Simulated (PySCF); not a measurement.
Gas-phase reaction: ZrCl4 + H2O2 ⇌ ZrCl2(OH)2 + 2 Cl

Computed with PySCF and rigid-rotor harmonic-oscillator thermochemistry at 1 bar. S°(298 K) at PBE0/def2-TZVP differs from the NASA 1993 table for H2O2 (-8 J/mol/K); whether the harmonic model or the table's entry is off was not settled. † marks an energy on the PBE0/def2-TZVP geometry and frequencies; other levels use their own. MP2 and CCSD(T) freeze the core. Open shells (unrestricted): Cl (multiplicity 2, electronic degeneracy 6); the rest are closed-shell singlets. Spin-orbit splitting is ignored; it lowers the true energy and changes the entropy of Cl. Zr: scalar-relativistic def2 core potential, no spin-orbit coupling. No R ln 2 is added for the mirror-image form of H2O2. ZrCl2(OH)2: computed as isolated molecules; such fragments, hydroxides, amides, oligomers or adducts are transient or little studied in the gas. MP2 isn't extrapolated to the basis-set limit; its ΔH°(298 K) is 61.5 kJ in def2-SVP and 112.4 kJ in def2-TZVPP. CCSD(T) isn't extrapolated to the basis-set limit; its ΔH°(298 K) is 61.4 kJ in def2-SVP and 97.6 kJ in def2-TZVPP. The harmonic model lacks anharmonicity and excited electronic states, which grow with temperature; levels with a mode under 35 cm⁻¹ are left out. Internal rotation in H2O2 is treated as a harmonic vibration of one conformer, which makes the entropy rough. Soft modes under 120 cm⁻¹ make the harmonic entropy rough for ZrCl4, ZrCl2(OH)2.

| level | ΔE electronic, kJ | ΔH°(298 K), kJ | ΔS°(298 K), J/K | ΔG°(1600 K), kJ |
|---|---|---|---|---|
| BLYP/def2-TZVP† | 122 | 115 | 133 | -124 |
| CCSD(T)/def2-TZVPP† | 105 | 98 | 133 | -141 |
| M06-2X/def2-TZVP† | 125 | 117 | 133 | -122 |
| MP2/def2-TZVPP† | 120 | 112 | 133 | -126 |
| PBE/def2-SVP | 154 | 149 | 125 | -74 |
| PBE/def2-TZVP† | 164 | 157 | 133 | -82 |
| r2SCAN/def2-TZVP† | 140 | 132 | 133 | -107 |
| ωB97M-V/def2-TZVP† | 128 | 121 | 133 | -118 |
ΔH° is lowest at CCSD(T)/def2-TZVPP† and highest at PBE/def2-TZVP†. No reference value is set beside these.
